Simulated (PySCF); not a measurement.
Precursor series Zr N(CH3)2-Br. Isolated molecules, 0 K electronic values unless said otherwise. One relaxed conformer stands for each flexible species; it need not be the lowest.

The LUMO from two functionals at the same geometries (PBE-D3(BJ)/def2-SVP), both in PySCF: PBE-D3(BJ)/def2-TZVP and TPSSh-D3(BJ)/def2-TZVP. 

```csv
species,TPSSh-D3(BJ)/def2-TZVP (eV)
1 of 4 N(CH3)2 replaced by Br ([Zr(N(CH3)2)3(Br)]),-0.77
2 of 4 N(CH3)2 replaced by Br ([Zr(N(CH3)2)2(Br)2]),-1.84
3 of 4 N(CH3)2 replaced by Br ([Zr(N(CH3)2)(Br)3]),-2.69
4 of 4 N(CH3)2 replaced by Br ([Zr(Br)4]),-3.32
```

Problem. What does PBE-D3(BJ)/def2-TZVP give for each?

Solution. 
- 1 of 4 N(CH3)2 replaced by Br ([Zr(N(CH3)2)3(Br)]): -1.20
- 2 of 4 N(CH3)2 replaced by Br ([Zr(N(CH3)2)2(Br)2]): -2.26
- 3 of 4 N(CH3)2 replaced by Br ([Zr(N(CH3)2)(Br)3]): -3.07
- 4 of 4 N(CH3)2 replaced by Br ([Zr(Br)4]): -3.63
Over these rows, drawn at random from the members with no instability flagged (it was tested for open shells, ions and some series alone), PBE minus TPSSh-D3(BJ): mean -0.39 eV, from -0.44 eV to -0.32 eV.
